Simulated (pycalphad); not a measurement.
**Freezing of Mg-Al-Cu alloys with rising Al**

Computed with pycalphad from the COST 507 light-alloy database (1999), at 1 atm. These are 1990s assessments: newer ones move some temperatures and phases. Phase fractions are per mole of atoms.

Scheil-Gulliver runs (no diffusion in the solid, steps of 2 K) beside full equilibrium.

```
alloy                    liquidus (°C)  Scheil, half solid (°C)  Scheil, 80 % solid (°C)  Scheil, invariant end (°C)  liquid left at that end  equilibrium solidus (°C)
-----------------------  -------------  -----------------------  -----------------------  --------------------------  -----------------------  ------------------------
Mg-1.06Al-3.11Cu (at.%)            618                      588                      513                         481                     0.10                       481
Mg-1.6Al-3.11Cu (at.%)             616                      585                      522                         481                     0.06                       501
Mg-6.39Al-3.11Cu (at.%)            593                      548                      503                         425                     0.03                       497
Mg-8.52Al-3.11Cu (at.%)            ___                      ___                      ___                         425                      ___                       ___
```

Question: What belongs in the gaps?

Answer: 
- Mg-8.52Al-3.11Cu (at.%), liquidus (°C): 582
- Mg-8.52Al-3.11Cu (at.%), Scheil, half solid (°C): 528
- Mg-8.52Al-3.11Cu (at.%), Scheil, 80 % solid (°C): 481
- Mg-8.52Al-3.11Cu (at.%), liquid left at that end: 0.06
- Mg-8.52Al-3.11Cu (at.%), equilibrium solidus (°C): 478
